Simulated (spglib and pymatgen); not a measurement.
Simulated powder pattern, Fe Kα, λ = 1.93735 Å (kinematic, ideal powder, no thermal factors, no anomalous dispersion; the 14 strongest lines at most, above 1 %, up to 2θ = 90°):

| 2θ (°) | I/Imax (%) |
|---|---|
| 12.58 | 14 |
| 13.15 | 28 |
| 34.61 | 7.1 |
| 35.70 | 22 |
| 36.11 | 100 |
| 39.41 | 32 |
| 44.27 | 14 |
| 51.99 | 35 |
| 54.51 | 49 |
| 67.15 | 26 |
| 75.90 | 6.3 |
| 76.61 | 11 |
| 87.74 | 16 |
| 89.76 | 12 |

### Question
To which candidate does the pattern belong?
A) La3NiBr3, I4₁22 (No. 98), a = b = 12.5021 Å, c = 11.4912 Å, α = β = γ = 90.00°
B) La12Ni6Pb, Im-3 (No. 204), a = b = c = 10.2460 Å, α = β = γ = 90.00°
C) La5Sb3Br, P6₃/mcm (No. 193), a = b = 9.6699 Å, c = 6.8194 Å, α = β = 90.00°, γ = 120.00°
D) La5Al3Ni2, Cmcm (No. 63), a = 14.2661 Å, b = 6.8851 Å, c = 10.4251 Å, α = β = γ = 90.00°

### Answer
A, La3NiBr3, I4₁22 (No. 98), a = b = 12.5021 Å, c = 11.4912 Å, α = β = γ = 90.00°

Other candidates: La5Al3Ni2, DFT-relaxed, Materials Project mp-569071; La12Ni6Pb, DFT-relaxed, Materials Project mp-1211984; La5Sb3Br, DFT-relaxed, Materials Project mp-29684.

Structure: Materials Project mp-866714, relaxed with DFT. Worked out with spglib and pymatgen to 0.01 Å.
